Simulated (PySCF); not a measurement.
F3H5Si3. Atoms are numbered in the order given.

```xyz
11

Si    -2.6363     0.2092     0.3533
Si    -0.7792    -1.1841     0.0188
Si     1.1096     0.1532    -0.1321
F      0.9803     1.1946    -1.3514
F      2.4774    -0.6603    -0.3569
F      1.3014     1.0285     1.2039
H     -2.4384     0.9834     1.6145
H     -2.7479     1.1507    -0.8000
H     -3.8775    -0.6147     0.4553
H     -0.5870    -2.1240     1.1642
H     -0.8978    -1.9580    -1.2538
```

Geometry optimised at PBE0-D3(BJ)/def2-SVP. One conformer was computed; it need not be the lowest.

Level of theory: PBE/def2-TZVP in PySCF.

Atomic charges (e):

```
atom  Löwdin  meta-Löwdin
----  ------  -----------
Si1     0.11         0.19
Si2     0.04         0.02
Si3    -0.22         1.40
F4      0.04        -0.47
F5      0.05        -0.46
F6      0.04        -0.47
H7     -0.02        -0.05
H8     -0.02        -0.05
H9     -0.02        -0.05
H10     0.00        -0.03
H11     0.00        -0.03
```

Computed Mayer and Wiberg (Löwdin basis) orders of the bonds:
```
bond     Mayer  Wiberg
-------  -----  ------
Si1–Si2   0.97    1.18
Si2–Si3   0.93    1.07
Si3–F4    1.16    1.75
Si3–F5    1.17    1.76
Si3–F6    1.16    1.75
Si1–H7    0.94    0.96
Si1–H8    0.94    0.96
Si1–H9    0.93    0.95
Si2–H10   0.92    0.91
Si2–H11   0.92    0.91
```
